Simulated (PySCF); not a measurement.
Gas-phase reaction: 2 H₃SiSiCl₃ + 2 NH₃ → 2 SiH₃ + H₂ + 2 SiCl₃NH₂

Computed with PySCF (xtb for GFN2) and rigid-rotor harmonic-oscillator thermochemistry at 1 bar. † marks an energy on the PBE0/def2-TZVP geometry and frequencies; other levels use their own. 6-31G* has spherical d functions here. Open shells (unrestricted): SiH₃ (multiplicity 2); the rest are closed-shell singlets. GFN2 has no spin-polarisation term. B3LYP is the form with VWN-RPA correlation. H₃SiSiCl₃, SiCl₃NH₂: computed as isolated molecules; such fragments, hydroxides, amides, oligomers or adducts are transient or little studied in the gas. The harmonic model lacks anharmonicity and excited electronic states, which grow with temperature; levels with a mode under 35 cm⁻¹ are left out. Internal rotation in H₃SiSiCl₃, SiCl₃NH₂ is treated as a harmonic vibration of one conformer, which makes the entropy rough.

ΔH° and ΔS° at 298 K: B3LYP/6-31G* 166 kJ, 147 J/K; GFN2-xTB 196 kJ, 129 J/K; M06-2X/def2-TZVP† 148 kJ, 146 J/K.

### Question
With the heat capacities included, give log10 K (1 bar) at 500, 600, 1200, 1400, 2500 K from B3LYP/6-31G*, GFN2-xTB, M06-2X/def2-TZVP†.

### Answer
```csv
T (K),B3LYP/6-31G*,GFN2-xTB,M06-2X/def2-TZVP†
500,-9.6,-13.6,-7.8
600,-6.7,-10.2,-5.2
1200,0.8,-1.4,1.5
1400,1.9,-0.2,2.5
2500,4.7,3.1,4.9
```
